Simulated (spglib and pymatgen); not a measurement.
# Pr12(OsC3)5 in P-62m

Space group P-62m (No. 189); a = b = 11.032 Å, c = 5.396 Å, α = β = 90.00°, γ = 120.00°

| atom | site | symmetry | x | y | z |
|---|---|---|---|---|---|
| Pr | 3f | m2m | 0.2067 | 0.2067 | 0.0000 |
| Pr | 6k | m.. | 0.2733 | 0.4582 | 0.5000 |
| Pr | 3f | m2m | 0.0000 | 0.4273 | 0.0000 |
| Os | 3g | m2m | 0.8394 | 0.8394 | 0.5000 |
| Os | 2c | -6.. | 0.3333 | 0.6667 | 0.0000 |
| C | 3g | m2m | 0.6695 | 0.6695 | 0.5000 |
| C | 3g | m2m | 0.1975 | 0.1975 | 0.5000 |
| C | 3g | m2m | 0.5491 | 0.5491 | 0.5000 |
| C | 6j | m.. | 0.2886 | 0.4758 | 0.0000 |

Task: Expand the sites to the full conventional cell.

Result: 32 atoms, in fractional coordinates:

```
atom       x       y       z
----  ------  ------  ------
Pr    0.0000  0.7933  0.0000
Pr    0.2067  0.2067  0.0000
Pr    0.7933  0.0000  0.0000
Pr    0.1849  0.7267  0.5000
Pr    0.2733  0.4582  0.5000
Pr    0.4582  0.2733  0.5000
Pr    0.5418  0.8151  0.5000
Pr    0.7267  0.1849  0.5000
Pr    0.8151  0.5418  0.5000
Pr    0.0000  0.4273  0.0000
Pr    0.4273  0.0000  0.0000
Pr    0.5727  0.5727  0.0000
Os    0.0000  0.1606  0.5000
Os    0.1606  0.0000  0.5000
Os    0.8394  0.8394  0.5000
Os    0.3333  0.6667  0.0000
Os    0.6667  0.3333  0.0000
C     0.0000  0.3305  0.5000
C     0.3305  0.0000  0.5000
C     0.6695  0.6695  0.5000
C     0.0000  0.8025  0.5000
C     0.1975  0.1975  0.5000
C     0.8025  0.0000  0.5000
C     0.0000  0.4509  0.5000
C     0.4509  0.0000  0.5000
C     0.5491  0.5491  0.5000
C     0.1872  0.7114  0.0000
C     0.2886  0.4758  0.0000
C     0.4758  0.2886  0.0000
C     0.5242  0.8128  0.0000
C     0.7114  0.1872  0.0000
C     0.8128  0.5242  0.0000
```

Coordinates from mp-1209971 of the Materials Project (computed, not measured). Worked out with spglib and pymatgen to 0.01 Å.
